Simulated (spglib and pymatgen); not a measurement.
```yaml
crystal:
  lattice:
    - [0.00000, 5.47987, 5.47987]
    - [5.47987, 0.00000, 5.47987]
    - [5.47987, 5.47987, 0.00000]
  atoms:
    - { symbol: Cs, position: [0.75000, 0.75000, 0.75000] }
    - { symbol: Cs, position: [0.25000, 0.25000, 0.25000] }
    - { symbol: Na, position: [0.50000, 0.50000, 0.50000] }
    - { symbol: Sb, position: [0.00000, 0.00000, 0.00000] }
    - { symbol: Cl, position: [0.75654, 0.24346, 0.24346] }
    - { symbol: Cl, position: [0.24346, 0.75654, 0.75654] }
    - { symbol: Cl, position: [0.24346, 0.75654, 0.24346] }
    - { symbol: Cl, position: [0.75654, 0.24346, 0.75654] }
    - { symbol: Cl, position: [0.24346, 0.24346, 0.75654] }
    - { symbol: Cl, position: [0.75654, 0.75654, 0.24346] }
```

Question: Give the reciprocal lattice vectors (with 2π) and the volume of the Brillouin zone.

Answer: rows in 1/Å:
```
-0.5733   0.5733   0.5733
 0.5733  -0.5733   0.5733
 0.5733   0.5733  -0.5733
```

Zone volume 0.7537 Å⁻³.

Question: How many irreducible k-points remain of a Γ-centred 7×7×7 mesh, with time reversal?

Answer: 20 of 343.

Coordinates from mp-989514 of the Materials Project (computed, not measured). Analysis: spglib and pymatgen, 0.01 Å.
